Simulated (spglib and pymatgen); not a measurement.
Space group R32, hexagonal axes (No. 155); a = b = 8.006 Å, c = 9.887 Å, α = β = 90.00°, γ = 120.00°

```tsv
atom	site	symmetry	x	y	z
Cs	3b	32	0.0000	0.0000	0.5000
Pb	3a	32	0.0000	0.0000	0.0000
Cl	9e	.2	0.4814	0.4814	0.5000
```

List all atoms of the conventional cell.

15 atoms, in fractional coordinates:

| atom | x | y | z |
|---|---|---|---|
| Cs | 0.0000 | 0.0000 | 0.5000 |
| Cs | 0.3333 | 0.6667 | 0.1667 |
| Cs | 0.6667 | 0.3333 | 0.8333 |
| Pb | 0.0000 | 0.0000 | 0.0000 |
| Pb | 0.3333 | 0.6667 | 0.6667 |
| Pb | 0.6667 | 0.3333 | 0.3333 |
| Cl | 0.0000 | 0.5186 | 0.5000 |
| Cl | 0.1481 | 0.8147 | 0.8333 |
| Cl | 0.1853 | 0.3333 | 0.8333 |
| Cl | 0.3333 | 0.1853 | 0.1667 |
| Cl | 0.4814 | 0.4814 | 0.5000 |
| Cl | 0.5186 | 0.0000 | 0.5000 |
| Cl | 0.6667 | 0.8519 | 0.8333 |
| Cl | 0.8147 | 0.1481 | 0.1667 |
| Cl | 0.8519 | 0.6667 | 0.1667 |

Coordinates from mp-675022 of the Materials Project (computed, not measured). Analysis: spglib and pymatgen, 0.01 Å.
